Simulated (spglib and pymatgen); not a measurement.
## Pr3Pt4: a form to analyse

This cell was written in a non-standard basis with a shifted origin.

```
CELL_PARAMETERS angstrom
      0.00000    -7.95943    -3.88047
      0.00000   -15.91885    -1.94023
     -6.89307    -3.97971     3.88047
ATOMIC_POSITIONS crystal
  Pr 0.00598 0.12751 0.73115
  Pr 0.87636 0.37877 0.22716
  Pr 0.75082 0.69427 0.47842
  Pr 0.99653 0.88423 0.60006
  Pr 0.62120 0.94553 0.97443
  Pr 0.63065 0.18881 0.10552
  Pt 0.81359 0.53652 0.85279
  Pt 0.87104 0.75805 0.68940
  Pt 0.76648 0.64177 0.18991
  Pt 0.75614 0.31499 0.01618
  Pt 0.81359 0.03652 0.85279
  Pt 0.59173 0.31601 0.35228
  Pt 0.86070 0.43127 0.51567
  Pt 0.03545 0.75703 0.35330
```

Task: What is the symmetry of this crystal? Give space group, standard cell and sites.

Result: Trigonal, point group -3, Pearson symbol hR14; the primitive cell holds 14 atoms. Sites, in one of the equivalent choices of origin:

Space group R-3, hexagonal axes (No. 148); a = 13.7861 Å, b = 13.7861 Å, c = 5.8207 Å, α = 90.00°, β = 90.00°, γ = 120.00°

| atom | site | symmetry | x | y | z |
|---|---|---|---|---|---|
| Pr | 18f | 1 | 0.0437 | 0.2090 | 0.2397 |
| Pt | 18f | 1 | 0.3875 | 0.1120 | 0.0544 |
| Pt | 3b | -3. | 0.0000 | 0.0000 | 0.5000 |
| Pt | 3a | -3. | 0.0000 | 0.0000 | 0.0000 |

Coordinates from mp-570734 of the Materials Project (computed, not measured). By spglib and pymatgen, symprec 0.01 Å.
